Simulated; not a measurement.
Worked example: self-consistent single point of FeCu2GeSe4 (I-42m, 8 atoms in the cell) in the unnamed code.

Method of the run: PBEsol, default PAW files made with PBE (plane waves; the unnamed code).

```yaml
crystal:
  lattice:
    - [-2.82215, 2.82215, 5.57726]
    - [2.82215, -2.82215, 5.57726]
    - [2.82215, 2.82215, -5.57726]
  atoms:
    - { symbol: Fe, position: [0.00000, 0.00000, 0.00000], spin: 4.0 }
    - { symbol: Cu, position: [0.75000, 0.25000, 0.50000] }
    - { symbol: Cu, position: [0.25000, 0.75000, 0.50000] }
    - { symbol: Ge, position: [0.50000, 0.50000, 0.00000] }
    - { symbol: Se, position: [0.37375, 0.88287, 0.00000] }
    - { symbol: Se, position: [0.11713, 0.11713, 0.49088] }
    - { symbol: Se, position: [0.88287, 0.37375, 0.00000] }
    - { symbol: Se, position: [0.62625, 0.62625, 0.50912] }
```
(The spins are starting values, not results.)

Reference input (self-consistent single point, DFT, PBEsol, plane waves, default PAW files made with PBE): basis.ecutwfc = 420 eV; kpoints.mp_grid.grid = 7 7 7; hamiltonian.xc = pbesol; hamiltonian.pseudopotentials = {kind: paw} (the program's default PAW files); magnetization.spin_polarized = true; scf.occupations.method = fermi_dirac; scf.occupations.width = 0.1 eV. This run's input differs from it in these lines:

Input for the unnamed code:
```diff
@@ -25,3 +25,3 @@
 scf:
-  occupations: { method: fermi_dirac, width: 0.1 }
+  occupations: { method: fermi_dirac, width: 0.01 }
 output:
```

The program printed (abridged):

```
SCF iter   1: F=—  HF=-43581.505357 eV  |F-HF|=—  |Δ(HF+E_count)|=         —  Δρ=1.60e-1 (↑1.18e-1 ↓1.60e-1)  dr2=1.20e2  dr2_m=4.63e0  M=1.995 μB ∫|m|=2.193 μB  β_m=0.30  ethr=3.10e-3  ⟨swp⟩=6.0  Hψ=23312  notcnv=0  defer=4
Mixer restart at iter 1: flushing history
all-band conjugate gradients solve this SCF's bands
preconditioner: auto → Kerker (q_TF=auto, 2.596 Å⁻¹)
   [... lines left out ...]
SCF iter  19: F=—  HF=-43578.077535 eV  |F-HF|=—  |Δ(HF+E_count)|=   2.35e-9  Δρ=1.22e-6 (↑9.93e-7 ↓1.22e-6)  dr2=1.05e-8  dr2_m=2.58e-10  M=3.812 μB ∫|m|=3.908 μB  β_m=0.82  ethr=9.21e-11  ⟨swp⟩=2.0  Hψ=7480  notcnv=0  defer=851
SCF iter  20: F=-43578.077535 eV  HF=-43578.077535 eV  |F-HF|=3.68e-8  |Δ(HF+E_count)|=   1.47e-9  Δρ=4.07e-6 (↑9.30e-7 ↓4.07e-6)  dr2=4.05e-8  dr2_m=6.52e-9  M=3.812 μB ∫|m|=3.907 μB  ethr=7.94e-12  ⟨swp⟩=9.0  Hψ=27231  notcnv=0
SCF 1 converged in 20 iterations: F = -43578.077535 eV  dr2 = 4.05e-8
Magnetization: 3.8122 μB (67.9061 up, 64.0939 down)
Absolute magnetization: 3.8944 μB (∫|ρ↑−ρ↓|, with the PAW one-centre terms)
Spin contamination: 0.1477 ħ² per cell (⟨S²⟩ above its minimum at these occupations)
Per-site moments (μB) at R_I (Å): [(3.0438812743352095, 1.0008341058948187), (0.06903780321048442, 0.9956651217405679), (0.06903780321048461, 0.9956651217405679), (-0.0053503309908680356, 1.0252351550199197), (0.045559118028249614, [...]
Free energy (F): -43578.077535 eV
Internal energy: -43578.076507 eV  (E = F + TS)
E sigma→0 (E₀):  -43578.077021 eV
Entropy (-TS):   -0.001028 eV (-0.128 meV/atom)
Fermi energy:    8.639358 eV
--- Forces (eV/Å), atoms counted from 1 ---
  atom   1  Fe    -0.00000000     0.00000000     0.00000000
   [... lines left out ...]
  atom   8  Se     0.08370999     0.08370999    -0.01574388
--- Stress (GPa, compression-positive) ---
       -3.465529       0.000000       0.000000
        0.000000      -3.465529      -0.000000
        0.000000      -0.000000      -3.430343
  P = ⅓ Tr σ = -3.4538 GPa (-34.538 kbar)
  The stress holds the Pulay correction. Without it, at fixed plane waves, as pw.x and ABINIT print it: P = -3.4875 GPa
```

The run converged in 20 iterations. Against the reference run the free energy goes up by 6.4 meV/atom, the pressure moves little (-3.42 to -3.45 GPa), the largest force goes from 0.145 to 0.119 eV/Å and the size of the net moment moves little (0.46 to 0.48 μB/atom).

The starting cell comes from a database of computed structures (which also holds hypothetical and non-ambient phases and stackings), without a prior relaxation at this level. With one magnetic atom in the cell only a parallel order is possible. With a pressure of about -3 GPa the cell is away from its equilibrium volume at this level. The unnamed code's pressure includes its estimate of the finite-basis (Pulay) stress.

Cost on one core of a shared machine: roughly 4 min.
